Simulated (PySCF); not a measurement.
disilene cation (H4Si2), SMILES [SiH2]=[SiH2] (connectivity only; charge and spin as stated), charge +1, multiplicity 2.

Geometry: PBE0-D3(BJ)/def2-TZVP. The multiplicity is an assumed one; other spin states were not compared.

Level of theory: PySCF with ωB97X/def2-TZVPD.

Gas-phase values at a fixed geometry.

Q: Estimate the frontier levels, dipole moment and polarisability. (The exact figures need the calculation; the answer reports its results.)

A: 
```yaml
"α spin, highest occupied and lowest empty level": -14.59 and -6.01 eV
"β spin, highest occupied and lowest empty level": -17.49 and -7.78 eV
dipole_moment_about_the_centre_of_nuclear_charge: 0.00 D
mean_static_polarisability: 56.5 bohr³ (8.38 Å³)
polarisability_principal_values: 39.3, 46.4, 83.8 bohr³
"⟨S²⟩": 0.753 (pure state 0.75)
```
